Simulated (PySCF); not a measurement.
Gas-phase reaction: 2 GeI2 + 2 GeH4 ⇌ GeI4 + Ge3H8

Energies from PySCF, thermal terms from the rigid-rotor harmonic-oscillator model, ideal gas at 1 bar. † marks an energy on the PBE0/def2-TZVP geometry and frequencies. MP2 and CCSD(T) freeze the core. All species are closed-shell singlets. B3LYP is the form with VWN-RPA correlation. I: scalar-relativistic def2 core potential, no spin-orbit coupling. Ge: all electrons, no relativistic terms. MP2 isn't extrapolated to the basis-set limit; its ΔH°(298 K) is -165.9 kJ in def2-SVP and -201.1 kJ in def2-TZVPP. CCSD(T) isn't extrapolated to the basis-set limit. The harmonic model lacks anharmonicity and excited electronic states, which grow with temperature; levels with a mode under 35 cm⁻¹ are left out. Internal rotation in Ge3H8 is treated as a harmonic vibration of one conformer, which makes the entropy rough. Soft modes under 120 cm⁻¹ make the harmonic entropy rough for GeI2, GeI4.

ΔH° and ΔS° at 298 K: B3LYP/def2-TZVP† -61 kJ, -287 J/K; BLYP/def2-TZVP† -18 kJ, -287 J/K; CCSD(T)/def2-SVP† -127 kJ, -287 J/K; HF/def2-TZVP† -96 kJ, -287 J/K; M06-2X/def2-TZVP† -135 kJ, -287 J/K; MP2/def2-SVP† -166 kJ, -287 J/K.

Question: With the heat capacities included, give log10 K (1 bar) at 800, 1000, 1200, 2000, 2500 K from B3LYP/def2-TZVP†, BLYP/def2-TZVP†, CCSD(T)/def2-SVP†, HF/def2-TZVP†, M06-2X/def2-TZVP†, MP2/def2-SVP†.

Answer: 
```tsv
T (K)	B3LYP/def2-TZVP†	BLYP/def2-TZVP†	CCSD(T)/def2-SVP†	HF/def2-TZVP†	M06-2X/def2-TZVP†	MP2/def2-SVP†
800	-10.4	-13.2	-6.1	-8.1	-5.6	-3.5
1000	-10.9	-13.2	-7.5	-9.1	-7.1	-5.5
1200	-11.2	-13.1	-8.4	-9.7	-8.0	-6.7
2000	-11.6	-12.7	-9.8	-10.7	-9.7	-8.8
2500	-11.6	-12.5	-10.2	-10.8	-10.0	-9.4
```
